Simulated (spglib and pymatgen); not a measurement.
Film: CaGa2, P6₃/mmc (No. 194), a = b = 4.4433 Å, c = 7.3877 Å, α = β = 90.00°, γ = 120.00°.

Substrate: Pt, Fm-3m (No. 225), a = b = c = 3.9432 Å, α = β = γ = 90.00°; face (110).

**Question.** How well do low-index faces of CaGa2 match Pt (110)? Give a small common cell within about 3 % in length and 1 % in angle.

**Answer.** One answer among several that fit: lattice matching after Zur and McGill, cells up to 250 Å², about 3 % in length and 1 % in angle, strain as put on the film; geometry alone, chemistry at the interface ignored.

```json
[
 {"film face": "(001)", "film meshes": "5", "substrate meshes": "8", "area (Å²)": "88.0", "side 1 (Å)": "7.89", "side 2 (Å)": "11.83", "angle (°)": "70.5", "strain 1 (%)": "+2.5", "strain 2 (%)": "+0.6"},
 {"film face": "(100)", "film meshes": "6", "substrate meshes": "17", "area (Å²)": "186.9", "side 1 (Å)": "8.36", "side 2 (Å)": "22.65", "angle (°)": "80.6", "strain 1 (%)": "-3.0", "strain 2 (%)": "-2.0"},
 {"film face": "(110)", "film meshes": "3", "substrate meshes": "16", "area (Å²)": "175.9", "side 1 (Å)": "7.89", "side 2 (Å)": "22.31", "angle (°)": "90.0", "strain 1 (%)": "+2.5", "strain 2 (%)": "+0.6"},
 {"film face": "(101)", "film meshes": "none", "substrate meshes": "–", "area (Å²)": "–", "side 1 (Å)": "–", "side 2 (Å)": "–", "angle (°)": "–", "strain 1 (%)": "–", "strain 2 (%)": "–"}
]
```

Pt: Coordinates from mp-126 of the Materials Project (computed, not measured).

Coordinates from mp-11284 of the Materials Project (computed, not measured). Worked out with spglib and pymatgen to 0.01 Å.
